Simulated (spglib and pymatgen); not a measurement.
PbSe in Pnma

Space group Pnma (No. 62); a = 13.2198 Å, b = 4.4565 Å, c = 4.4152 Å, α = β = γ = 90.00°

```tsv
atom	site	symmetry	x	y	z
Pb	4c	.m.	0.1404	0.2500	0.0897
Se	4c	.m.	0.3577	0.2500	0.0483
```

Question: What layers does a cut along (100) meet, and what is the surface unit cell?

Answer: Surface mesh 4.415 Å × 4.456 Å, angle 90.0°, area 19.68 Å². The stacking repeats (up to a lateral shift) every 13.220 Å. Layers (atoms within 0.1 Å grouped), per mesh:

| layer | height (Å) | atoms | gap to next (Å) |
|---|---|---|---|
| 1 | 0.01 | Pb Se | 2.87 |
| 2 | 2.88 | Se Pb | 3.74 |
| 3 | 6.62 | Pb Se | 2.87 |
| 4 | 9.49 | Se Pb | 3.74 |

The structure is the DFT-relaxed one (GGA, GGA+U or r2SCAN) of Materials Project entry mp-1079172. (spglib and pymatgen; tolerance 0.01 Å.)
